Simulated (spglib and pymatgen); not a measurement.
SrPrVO$_{4}$: one structure

Space group I4mm (No. 107); a = b = 3.912 Å, c = 12.685 Å, α = β = γ = 90.00°

| atom | site | symmetry | x | y | z |
|---|---|---|---|---|---|
| Sr | 2a | 4mm | 0.0000 | 0.0000 | 0.6456 |
| Pr | 2a | 4mm | 0.0000 | 0.0000 | 0.3579 |
| V | 2a | 4mm | 0.0000 | 0.0000 | 0.0030 |
| O | 4b | 2mm. | 0.0000 | 0.5000 | 0.4923 |
| O | 2a | 4mm | 0.0000 | 0.0000 | 0.8343 |
| O | 2a | 4mm | 0.0000 | 0.0000 | 0.1746 |

Problem. Which lines does a powder of this crystal give with Cu Kα radiation (λ = 1.54184 Å)?

Solution. Simulated powder pattern, Cu Kα, λ = 1.54184 Å (kinematic, ideal powder, no thermal factors, no anomalous dispersion; the 30 strongest lines at most, above 1 %, up to 2θ = 90°):

```tsv
2θ (°)	I/Imax (%)	hkl
13.96	11	(002)
23.80	27	(101)
28.14	11	(004)
31.15	100	(103)
32.36	70	(110)
35.40	7.2	(112)
42.47	12	(105)
42.77	14	(006)
43.41	32	(114)
46.42	37	(200)
52.82	7.1	(211)
54.64	17	(116)
55.17	7.7	(204)
55.92	11	(107)
56.96	36	(213)
58.18	3.1	(008)
64.72	6.4	(215)
64.95	14	(206)
67.74	11	(220)
68.17	4.2	(118)
74.90	3.3	(224)
75.54	9.2	(217)
76.43	7.8	(303)
77.09	11	(310)
77.49	5.2	(208)
83.52	6.8	(226)
83.92	4.3	(1 1 10)
83.96	8.7	(314)
88.37	7.0	(1 0 11)
89.23	2.1	(219)
```

Structure: Materials Project mp-1217973, relaxed with DFT. By spglib and pymatgen, symprec 0.01 Å.
